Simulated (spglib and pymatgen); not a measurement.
Space group R32, hexagonal axes (No. 155); a = 9.717 Å, b = 9.717 Å, c = 7.772 Å, α = 90.00°, β = 90.00°, γ = 120.00°

| atom | site | symmetry | x | y | z |
|---|---|---|---|---|---|
| La | 3a | 32 | 0.0000 | 0.0000 | 0.0000 |
| Fe | 9d | .2 | 0.0000 | 0.4485 | 0.0000 |
| B | 9e | .2 | 0.4453 | 0.4453 | 0.5000 |
| B | 3b | 32 | 0.0000 | 0.0000 | 0.5000 |
| O | 18f | 1 | 0.1900 | 0.2161 | 0.1871 |
| O | 9e | .2 | 0.8567 | 0.8567 | 0.5000 |
| O | 9e | .2 | 0.5887 | 0.5887 | 0.5000 |

Q: Do the factor-group analysis of the Γ-point phonons.

A: Point group 32, 20 atoms in the primitive cell, 60 modes. Γ = 7A1 + 13A2 + 20E. Acoustic: A2 + E. IR active: 12A2 + 19E. Raman active: 7A1 + 19E. Silent: none. (Labels as in phonopy's character tables, standard setting.)

Structure: Materials Project mp-22252, relaxed with DFT. By spglib and pymatgen, symprec 0.01 Å.
